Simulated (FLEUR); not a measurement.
A self-consistent single point of Cr (Im-3m, 2 atoms in the cell) with FLEUR.

Method of the run: PBE, all-electron FLAPW (FLEUR), scalar-relativistic valence.

The change in words: lattice scaled by 0.98. Reference geometry:
```
Cr
1.0
    2.88000     0.00000     0.00000
    0.00000     2.88000     0.00000
    0.00000     0.00000     2.88000
Cr
2
Direct
  0.00000   0.00000   0.00000
  0.50000   0.50000   0.50000
```
Moments meant for the start (each program seeds them in its own way; μB, in the order of the atoms Cr Cr): 1.5 -1.5.

Reference input (self-consistent single point, DFT, PBE, all-electron FLAPW (FLEUR), scalar-relativistic valence): Kmax = 3.6 1/bohr; GmaxXC = 12.6 1/bohr; xcFunctional = pbe; jspins = 2; l_soc = F; mode = gauss; fermiSmearingEnergy = 0.00734986 Htr; mesh (inpgen div1-3) = 9 9 9; inpgen gamma flag = false; Gmax = 12.6 1/bohr; numbands = 0; maxIterBroyd = 25. This run's input differs from it in these lines:

```diff
@@ -3,5 +3,5 @@
 &input film=f /
-5.4424112389 0.0000000000 0.0000000000
-0.0000000000 5.4424112389 0.0000000000
-0.0000000000 0.0000000000 5.4424112389
+5.3335630141 0.0000000000 0.0000000000
+0.0000000000 5.3335630141 0.0000000000
+0.0000000000 0.0000000000 5.3335630141
 1.0
@@ -43,5 +43,5 @@
          <bravaisMatrix>
-            <row-1>    5.4424112389000001     0.0000000000000000     0.0000000000000000</row-1>
-            <row-2>    0.0000000000000000     5.4424112389000001     0.0000000000000000</row-2>
-            <row-3>    0.0000000000000000     0.0000000000000000     5.4424112389000001</row-3>
+            <row-1>    5.3335630141000001     0.0000000000000000     0.0000000000000000</row-1>
+            <row-2>    0.0000000000000000     5.3335630141000001     0.0000000000000000</row-2>
+            <row-3>    0.0000000000000000     0.0000000000000000     5.3335630141000001</row-3>
          </bravaisMatrix>
```

Output, abridged:

```
 Iteration:     1   Distance:      38.86827414 me/bohr^3
 Iteration:     2   Distance:      34.06710429 me/bohr^3
 Iteration:     3   Distance:      13.02957197 me/bohr^3
 Iteration:     4   Distance:      20.24760760 me/bohr^3
 Iteration:     5   Distance:       3.95572265 me/bohr^3
   [... 15 lines left out ...]
 Iteration:    21   Distance:       0.00040010 me/bohr^3
 Iteration:    22   Distance:       0.00023449 me/bohr^3
 Iteration:    23   Distance:       0.00001999 me/bohr^3
 Iteration:    24   Distance:       0.00000750 me/bohr^3
 Run finished successfully
 Stop message:
   Structural relaxation: Done

[file out, last iteration]
             iter=     25
[...]
          total density-effective poten   -3.3426683232E+03
          total charge density-energy d   -9.7637630078E+01
 Updated energy parameters for spin:           1
 Updated energy parameters for spin:           2
[...]
 fermi energy and band-weighting factors:

[...]
FERMIE:
          first approx. to ef    (T=0)  :   0.470941 htr   (energy of the highest occ. eigenvalue)
          number of occ. states  (T=0)  :        980
          first approx. to seigv (T=0)  : -17.427934 htr
          sum of weights of occ. states :  28.016461
          sum of semicore charge        :   0.000000 e
          fermi energy=   0.47184 har   work function= -12.83933 ev
   [... lines left out ...]
          total moment                 =     0.00000
 Direct bandgap for spin            1 :    7.9260117064946511E-003  Htr
 Direct bandgap for spin            2 :    7.9260107069861196E-003  Htr
 ---->    free energy=                     -2101.7741300558 htr
   [... lines left out ...]
 ***** TOTAL FORCES ON ATOMS *****
 TOTAL FORCE FOR ATOM TYPE=  1  X=  0.000   Y=  0.000   Z=  0.000
                       FX_TOT= 0.000000 FY_TOT= 0.000000 FZ_TOT= 0.000000
 TOTAL FORCE FOR ATOM TYPE=  2  X=  2.667   Y=  2.667   Z=  2.667
                       FX_TOT= 0.000000 FY_TOT= 0.000000 FZ_TOT= 0.000000
 Structural relaxation: Done
```

The run converged in 24 iterations. FLEUR gives forces in its relaxation mode, with a further iteration, so its stop message speaks of a relaxation. Against the reference run the total energy rises by 18.8 meV/atom.

The starting cell has typed, rounded lattice constants, without a prior relaxation at this level. For this run, on top of that: lattice scaled by 0.98. The magnetic order is the one reached from the typed start; others were not searched systematically. Values depend on the basis (sphere radii, cutoffs, local orbitals), which need not be converged. The log's line on a gap gives a spacing of levels on this mesh, which the program prints for metals too.

Cost on one core of a shared machine: roughly 50 s.
